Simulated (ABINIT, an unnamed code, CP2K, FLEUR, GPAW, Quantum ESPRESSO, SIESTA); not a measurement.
**One structure in several programs: VPt (P1, 2 atoms in the cell)**

Self-consistent single point, at a second geometry (lattice scaled by 0.98). First geometry:

```
VPt
1.0
    2.68627     0.00000     0.00000
    0.00000     2.68627     0.00000
    0.00000     0.00000     3.89258
V Pt
1 1
Cartesian
  1.26733   1.24257   1.97883
  0.07580   0.10056  -0.03254
```

Shared settings, as the unnamed code writes them: kpoints.mp_grid.grid = 8 8 6; scf.occupations.method = gaussian; scf.occupations.width = 0.136 eV. Potentials and cutoffs stand in the table.

```
code                                                                                                                                 model  ΔF from the first geometry (meV/atom)  pressure (GPa)  largest force (eV/Å)           cutoff
----------------  ------------------------------------------------------------------------------------------------------------------------  -------------------------------------  --------------  --------------------  ---------------
CP2K                                                  LDA (Pade form), GPW, TZVP-MOLOPT-SR-GTH basis, GTH-PADE potentials (GTH_POTENTIALS)                                  -20.1            3.48                 1.829      grid 600 Ry
GPAW                                                                         LDA (Perdew-Wang 92), GPAW PAW datasets LDA (gpaw-data 1.0.1)                                    3.2            9.54                 1.580           800 eV
FLEUR                                                     LDA (Vosko-Wilk-Nusair), all-electron FLAPW (FLEUR), scalar-relativistic valence                                      –               –                 1.622  Kmax 3.7 1/bohr
unnamed                                                                                                LDA (PW92), PAW files made with PBE                                    4.2            9.81                 1.610          default
Quantum ESPRESSO                                                                       LDA (PZ), GBRV 1.5 ultrasoft (LDA) pseudopotentials                                    3.7            9.71                 1.612            50 Ry
SIESTA            LDA PW92, numerical atomic orbitals DZP, PseudoDojo LDA standard norm-conserving potentials (rewritten from UPF to PSML)                                  -12.2            6.62                 1.735      grid 300 Ry
ABINIT                                                                                                  LDA (PW92), PAW (JTH v2.0 LDA PAW)                                    7.8           10.68                 1.622            60 Ry
```

A dash marks a value that a program does not give, or that is left out as unsure.

On the unnamed code's run: spin-orbit coupling is off. Spin polarisation is off.

The spread over the programs that give each value: ΔF from the first geometry within 27.9 meV/atom; pressure within 7.20 GPa; largest force within 0.249 eV/Å.

CP2K and SIESTA use small atom-centred bases, whose incompleteness enters pressures, forces and empty levels differently from a plane-wave cutoff. FLEUR treats all electrons, but the usual bases taken here (sphere radii, linearisation, local orbitals, empty states) were not tested for convergence, so the values are no reference for the others. The unnamed code's pressure is given at a fixed set of plane waves, as the other plane-wave codes print theirs; with its correction for the finite basis it is 9.93 GPa. The same LDA comes in different parametrisations, which differ slightly. In the pressure, CP2K (by 6.28) and SIESTA (by 3.14) lie more than 1 GPa from the median of the plane-wave programs. In the force vectors, CP2K (by 0.226) and SIESTA (by 0.151) lie more than 0.08 eV/Å from the median of the plane-wave programs.

The starting cell comes from a database of computed structures (which also holds hypothetical and non-ambient phases and stackings), without a prior relaxation at this level. Its atoms were displaced at random from the sites of space group no. 123. For this run, on top of that: lattice scaled by 0.98.

Left out of this page: Elk (not drawn, or without a comparable value).

Keys are those of the unnamed code.
